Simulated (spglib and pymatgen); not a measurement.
An unreduced description of a crystal follows.

```
CeAs2Au
1.0
    7.64068     7.69712    -0.38374
    1.90587     0.57089     5.45592
   10.01706     5.46253     2.11067
As Au Ce
4 2 2
Direct
  0.15181   0.46057   0.99539
  0.65181   0.64696   0.80900
  0.15181   0.96057   0.99539
  0.65181   0.77418   0.18178
  0.15181   0.96057   0.49539
  0.15181   0.46057   0.49539
  0.65181   0.18900   0.26696
  0.65181   0.23214   0.72382
```

Question: Reduce this cell to its standard setting and name the space group.

Answer: Tetragonal, point group 4/mmm, Pearson symbol tP8; the primitive cell holds 8 atoms. Sites, in one of the equivalent choices of origin:

Space group P4/nmm, origin choice 1 (No. 129); a = b = 4.1064 Å, c = 10.0454 Å, α = β = γ = 90.00°

```csv
atom,site,symmetry,x,y,z
Ce,2c,4mm,0.0000,0.5000,0.2284
As,2c,4mm,0.5000,0.0000,0.3136
As,2a,-4m2,0.0000,0.0000,0.0000
Au,2b,-4m2,0.5000,0.5000,0.5000
```

The structure is the DFT-relaxed one (GGA, GGA+U or r2SCAN) of Materials Project entry mp-1226657. Worked out with spglib and pymatgen to 0.01 Å.
